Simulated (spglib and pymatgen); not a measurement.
Simulated powder pattern, Cu Kα1, λ = 1.54056 Å (kinematic, ideal powder, no thermal factors, no anomalous dispersion; the 14 strongest lines at most, above 1 %, up to 2θ = 90°):

| 2θ (°) | I/Imax (%) |
|---|---|
| 16.84 | 26 |
| 19.00 | 81 |
| 25.56 | 21 |
| 27.91 | 26 |
| 29.99 | 27 |
| 30.03 | 100 |
| 31.15 | 24 |
| 32.04 | 41 |
| 35.62 | 37 |
| 35.95 | 24 |
| 43.50 | 20 |
| 45.08 | 21 |
| 54.71 | 23 |
| 55.81 | 22 |

Task: To which candidate does the pattern belong?
(A) AlBPbO4, Pnma (No. 62), a = 6.9647 Å, b = 5.7378 Å, c = 8.0215 Å, α = β = γ = 90.00°
(B) TmAl3(BO3)4, R32, hexagonal axes (No. 155), a = b = 9.3399 Å, c = 7.2753 Å, α = β = 90.00°, γ = 120.00°
(C) EuAl3(BO3)4, R32, hexagonal axes (No. 155), a = b = 9.3835 Å, c = 7.3994 Å, α = β = 90.00°, γ = 120.00°
(D) GdAl3(BO3)4, R32, hexagonal axes (No. 155), a = b = 9.3824 Å, c = 7.3388 Å, α = β = 90.00°, γ = 120.00°

Result: A, AlBPbO4, Pnma (No. 62), a = 6.9647 Å, b = 5.7378 Å, c = 8.0215 Å, α = β = γ = 90.00°

Other candidates: EuAl3(BO3)4, DFT-relaxed, Materials Project mp-1019731; GdAl3(BO3)4, DFT-relaxed, Materials Project mp-15359; TmAl3(BO3)4, DFT-relaxed, Materials Project mp-13516.

Coordinates from mp-559276 of the Materials Project (computed, not measured). (spglib and pymatgen; tolerance 0.01 Å.)
